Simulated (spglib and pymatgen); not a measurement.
Space group P6₃mc (No. 186); a = 10.193 Å, b = 10.193 Å, c = 7.904 Å, α = 90.00°, β = 90.00°, γ = 120.00°

| atom | site | symmetry | x | y | z |
|---|---|---|---|---|---|
| K | 6c | .m. | 0.1473 | 0.2946 | 0.0464 |
| K | 6c | .m. | 0.0536 | 0.5268 | 0.3655 |
| Zn | 2b | 3m. | 0.6667 | 0.3333 | 0.2502 |
| Se | 2b | 3m. | 0.3333 | 0.6667 | 0.0710 |
| Se | 6c | .m. | 0.3935 | 0.1967 | 0.1508 |

In the conventional cell, repeated periodically, the K atom at (0.0536, 0.5268, 0.3655) of the first cell is replaced by Sc; no atom relaxes.

### Question
What space group results, and how do the sites split?

### Answer
Monoclinic, point group m (order 2, from 12), Pearson symbol mS44. Geometry alone; nothing is said of energy. Sites in one of the equivalent settings:

Space group Cm (No. 8); a = 17.655 Å, b = 10.193 Å, c = 7.904 Å, α = β = γ = 90.00°

```json
[
 {"atom": "K", "site": "2a", "symmetry": "m", "x": "0.3527", "y": "0.5000", "z": "0.0464"},
 {"atom": "K", "site": "4b", "symmetry": "1", "x": "0.4263", "y": "0.2790", "z": "0.5464"},
 {"atom": "K", "site": "4b", "symmetry": "1", "x": "0.0737", "y": "0.2210", "z": "0.0464"},
 {"atom": "K", "site": "2a", "symmetry": "m", "x": "0.1473", "y": "0.0000", "z": "0.5464"},
 {"atom": "K", "site": "2a", "symmetry": "m", "x": "0.4732", "y": "0.0000", "z": "0.8655"},
 {"atom": "K", "site": "4b", "symmetry": "1", "x": "0.2366", "y": "0.2902", "z": "0.3655"},
 {"atom": "K", "site": "4b", "symmetry": "1", "x": "0.2634", "y": "0.2098", "z": "0.8655"},
 {"atom": "Sc", "site": "2a", "symmetry": "m", "x": "0.0268", "y": "0.5000", "z": "0.3655"},
 {"atom": "Zn", "site": "2a", "symmetry": "m", "x": "0.1667", "y": "0.5000", "z": "0.7502"},
 {"atom": "Zn", "site": "2a", "symmetry": "m", "x": "0.3333", "y": "0.0000", "z": "0.2502"},
 {"atom": "Se", "site": "2a", "symmetry": "m", "x": "0.1667", "y": "0.5000", "z": "0.0710"},
 {"atom": "Se", "site": "2a", "symmetry": "m", "x": "0.3333", "y": "0.0000", "z": "0.5710"},
 {"atom": "Se", "site": "2a", "symmetry": "m", "x": "0.3033", "y": "0.5000", "z": "0.6508"},
 {"atom": "Se", "site": "4b", "symmetry": "1", "x": "0.4016", "y": "0.2049", "z": "0.1508"},
 {"atom": "Se", "site": "4b", "symmetry": "1", "x": "0.0984", "y": "0.2951", "z": "0.6508"},
 {"atom": "Se", "site": "2a", "symmetry": "m", "x": "0.1967", "y": "0.0000", "z": "0.1508"}
]
```

The structure is the DFT-relaxed one (GGA, GGA+U or r2SCAN) of Materials Project entry mp-1147626. By spglib and pymatgen, symprec 0.01 Å.
